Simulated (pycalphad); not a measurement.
Source of the numbers: pycalphad with the COST 507 light-alloy database (1999); pressure 1 atm. These are 1990s assessments: newer ones move some temperatures and phases. Phase fractions are per mole of atoms. Kinetics are ignored, which matters at the lower temperatures.

Give the equilibrium state of Ti-82.8Ta (at.%) at 2627 °C.

BCC_A2, fraction 0.619, with 87.2 Ta at.%; LIQUID, fraction 0.381, with 75.6 Ta at.%.

Give the equilibrium state of Ti-82.8Ta (at.%) at 327 °C.


```
T = 600.00 K, P = 101325 Pa, N = 1 mol of atoms
G = -27240 J/mol, H = 9425 J/mol, S = 61.11 J/(mol K)  (SER reference)
chemical potentials (J/mol): Ti -21614, Ta -28408
phase             fraction      x(Ti)      x(Ta)
BCC_A2              0.9264     0.1071     0.8929
HCP_A3              0.0736     0.9884     0.0116
```

BCC_A2 is bcc; HCP_A3 is hcp.
